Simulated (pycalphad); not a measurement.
## Effect of Zr content in Al-Zr

All values are pycalphad results on the COST 507 light-alloy database (1999) (1 atm), not direct measurements. The database dates from 1999; later assessments differ in places, in temperatures and in the compounds included. Amounts are mole fractions of atoms.

```tsv
alloy	liquidus (K)	first solid	solidus (K)	phases at 830 K
Al-22.95Zr (at.%)	(withheld)	(withheld)	(withheld)	(withheld)
Al-45.9Zr (at.%)	1847	AL3ZR2	1765	ALZR 0.59, AL3ZR2 0.41
Al-91.8Zr (at.%)	2023	bcc	1875	hcp 0.82, ALZR3 0.18
```

Task: Fill in the missing entries.

Result: 
- Al-22.95Zr (at.%), liquidus (K): 1890
- Al-22.95Zr (at.%), first solid: AL3ZR
- Al-22.95Zr (at.%), solidus (K): 934
- Al-22.95Zr (at.%), phases at 830 K: AL3ZR 0.92, fcc 0.08

Database names, with the compositions (at.%) that they take in these runs: AL3ZR: Al 75 Zr 25; AL3ZR2: Al 60 Zr 40; ALZR: Al 50 Zr 50; ALZR3: Zr 75 Al 25.
